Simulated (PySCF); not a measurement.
Gas-phase reaction: H2O2 → O2 + H2

Computed with PySCF (xtb for GFN2) and rigid-rotor harmonic-oscillator thermochemistry at 1 bar. 'Table' is the NASA 1993 thermochemical table (part measured, part estimated). † marks an energy on the PBE0/def2-TZVP geometry and frequencies; other levels use their own. CCSD(T) freezes the core. Open shells (unrestricted): O2 (multiplicity 3); the rest are closed-shell singlets. GFN2 has no spin-polarisation term. For this reaction the table lies outside the span of B3LYP, CCSD(T), M06-2X, MP2, PBE0, r2SCAN, ωB97M-V, ωB97X-V in their largest bases here; which side is off was not settled. CCSD(T) isn't extrapolated to the basis-set limit. Warning, point group unlike the PBE0 one: H2O2 (GFN2-xTB).

Levels: a) PBE/def2-TZVP†; b) CCSD(T)/def2-TZVPP†; c) CCSD(T)/def2-SVP†; d) GFN2-xTB; e) M06-2X/def2-TZVP†.

Question: Order the levels by the distance of their ΔH°(298 K) from the table for this reaction, closest first.

Answer: b (-11 kJ), e (-18 kJ), a (-34 kJ), c (-42 kJ), d (+277 kJ)

The table gives 136 kJ. The order holds for this reaction alone, and for the 1993 entries, some of which have been revised since.
